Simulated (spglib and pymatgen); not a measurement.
## TaP4(SCl)5 structure problem

Space group P-1 (No. 2); a = 6.9310 Å, b = 10.6169 Å, c = 13.6595 Å, α = 98.04°, β = 104.51°, γ = 106.94°

```csv
atom,site,symmetry,x,y,z
Ta,2i,1,0.3935,0.2657,0.1558
P,2i,1,0.0829,0.4244,0.6902
P,2i,1,0.0352,0.1221,0.7417
P,2i,1,0.2280,0.3099,0.5939
P,2i,1,0.1218,0.8075,0.4969
S,2i,1,0.7955,0.0503,0.5944
S,2i,1,0.3070,0.1835,0.6867
S,2i,1,0.8201,0.3765,0.2530
S,2i,1,0.1906,0.6301,0.4379
S,2i,1,0.0271,0.3164,0.8042
Cl,2i,1,0.4823,0.2410,0.0021
Cl,2i,1,0.3960,0.4843,0.1479
Cl,2i,1,0.4803,0.0736,0.1871
Cl,2i,1,0.3605,0.3027,0.3254
Cl,2i,1,0.0370,0.1608,0.0776
```

List the strongest reflections for Ag Kα radiation (λ = 0.560885 Å).

Simulated powder pattern, Ag Kα, λ = 0.560885 Å (kinematic, ideal powder, no thermal factors, no anomalous dispersion; the 30 strongest lines at most, above 1 %, up to 2θ = 30°):

| 2θ (°) | I/Imax (%) | hkl |
|---|---|---|
| 2.50 | 11 | (001) |
| 3.62 | 25 | (0 -1 1) |
| 4.53 | 16 | (011) |
| 5.00 | 21 | (002) |
| 5.03 | 33 | (1 -1 0) |
| 5.23 | 100 | (-1 1 1) |
| 5.30 | 93 | (0 -1 2) |
| 5.94 | 20 | (-1 0 2) |
| 6.33 | 34 | (101) |
| 6.41 | 11 | (0 -2 1) |
| 6.51 | 42 | (020) |
| 6.52 | 38 | (1 1 -1) |
| 6.56 | 29 | (012) |
| 6.92 | 12 | (110) |
| 7.23 | 15 | (1 -2 1)+(0 -2 2) |
| 7.50 | 12 | (003) |
| 7.66 | 26 | (-1 0 3) |
| 8.37 | 13 | (-1 2 2) |
| 8.73 | 12 | (0 -2 3) |
| 9.35 | 14 | (1 -3 0) |
| 9.59 | 13 | (2 -1 0) |
| 9.80 | 20 | (112) |
| 9.88 | 14 | (-2 0 2) |
| 10.08 | 17 | (1 1 -4) |
| 10.44 | 25 | (-1 1 4) |
| 11.23 | 36 | (201) |
| 11.72 | 15 | (210) |
| 12.23 | 23 | (1 -4 1) |
| 12.56 | 12 | (104) |
| 14.30 | 14 | (-1 0 6)+(1 -2 5) |

Coordinates from mp-560192 of the Materials Project (computed, not measured). By spglib and pymatgen, symprec 0.01 Å.
